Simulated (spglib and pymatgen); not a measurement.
Space group C2/m (No. 12); a = 10.061 Å, b = 4.029 Å, c = 7.101 Å, α = 90.00°, β = 133.15°, γ = 90.00°

```tsv
atom	site	symmetry	x	y	z
Ga	2d	2/m	0.0000	0.5000	0.5000
H	4i	m	0.1724	0.0000	0.0446
H	8j	1	0.1712	0.2040	0.2450
N	4i	m	0.2244	0.0000	0.2290
F	4i	m	0.0069	0.5000	0.2357
F	2c	2/m	0.5000	0.5000	0.5000
```

Question: List the spots of the zero-order Laue zone for the beam along [211].

Answer: one of each Friedel pair, out to 0.86 1/Å (kinematic intensities, thin crystal, no double diffraction; above 0.5 % of the strongest):

```
hkl      g (1/Å)  d (Å)  I (%)
-------  -------  -----  -----
1 -1 -1    0.285  3.504    100
2 -2 -2    0.571  1.752     22
2 0 -4     0.619  1.617     19
0 2 -2     0.629  1.590    0.6
3 -1 -5    0.788  1.269    3.0
3 -3 -3    0.856  1.168     13
```

Structure: Materials Project mp-1224894, relaxed with DFT. (spglib and pymatgen; tolerance 0.01 Å.)
